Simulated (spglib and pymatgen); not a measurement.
LiSnAu in P6₃/mmc

Space group P6₃/mmc (No. 194); a = b = 4.701 Å, c = 6.056 Å, α = β = 90.00°, γ = 120.00°

```csv
atom,site,symmetry,x,y,z
Li,2a,-3m.,0.0000,0.0000,0.0000
Sn,2d,-6m2,0.6667,0.3333,0.2500
Au,2c,-6m2,0.3333,0.6667,0.2500
```

Q: Decompose the zone-centre vibrations into irreducible representations and say which are IR or Raman active.

A: Point group 6/mmm, 6 atoms in the primitive cell, 18 modes. Γ = 2B1g + 2E2g + 3A2u + B2u + 3E1u + E2u. Acoustic: A2u + E1u. IR active: 2A2u + 2E1u. Raman active: 2E2g. Silent: 2B1g + B2u + E2u. (Labels as in phonopy's character tables, standard setting.)

Coordinates from mp-11977 of the Materials Project (computed, not measured). By spglib and pymatgen, symprec 0.01 Å.
